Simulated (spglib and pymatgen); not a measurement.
A powder of Ti5CuSb3 is hexagonal.

Simulated powder pattern, Cu Kα, λ = 1.54184 Å (kinematic, ideal powder, no thermal factors, no anomalous dispersion; the 18 strongest lines at most, above 1 %, up to 2θ = 90°):

```json
[
 {"2θ (°)": "25.23", "I/Imax (%)": "16"},
 {"2θ (°)": "27.27", "I/Imax (%)": "57"},
 {"2θ (°)": "32.69", "I/Imax (%)": "22"},
 {"2θ (°)": "37.49", "I/Imax (%)": "76"},
 {"2θ (°)": "38.24", "I/Imax (%)": "94"},
 {"2θ (°)": "39.64", "I/Imax (%)": "100"},
 {"2θ (°)": "47.60", "I/Imax (%)": "12"},
 {"2θ (°)": "49.42", "I/Imax (%)": "34"},
 {"2θ (°)": "51.17", "I/Imax (%)": "10.0"},
 {"2θ (°)": "56.26", "I/Imax (%)": "21"},
 {"2θ (°)": "61.53", "I/Imax (%)": "17"},
 {"2θ (°)": "66.17", "I/Imax (%)": "9.0"},
 {"2θ (°)": "68.52", "I/Imax (%)": "9.0"},
 {"2θ (°)": "70.07", "I/Imax (%)": "14"},
 {"2θ (°)": "70.51", "I/Imax (%)": "12"},
 {"2θ (°)": "72.97", "I/Imax (%)": "19"},
 {"2θ (°)": "75.78", "I/Imax (%)": "9.3"},
 {"2θ (°)": "81.28", "I/Imax (%)": "19"}
]
```

Task: What lattice and cell parameters give these lines?

Result: Centring P, a = b = 8.1535 Å, c = 5.4780 Å, α = β = 90.00°, γ = 120.00°. Lines: 25.23° (2 0 -2 0), 27.27° (1 1 -2 1), 32.69° (0002), 37.49° (2 1 -3 1), 38.24° (3 0 -3 0), 39.64° (1 1 -2 2), 47.60° (2 2 -4 1), 49.42° (3 1 -4 1), 51.17° (3 0 -3 2), 56.26° (2 2 -4 2), 61.53° (2 1 -3 3), 66.17° (5 0 -5 0), 68.52° (0004), 70.07° (4 1 -5 2), 70.51° (3 1 -4 3), 72.97° (4 2 -6 1), 75.78° (5 0 -5 2), 81.28° (3 0 -3 4). The structure behind the pattern has space group P6₃/mcm (No. 193); the lines alone need not fix it.

Coordinates from mp-1188172 of the Materials Project (computed, not measured). Analysis: spglib and pymatgen, 0.01 Å.
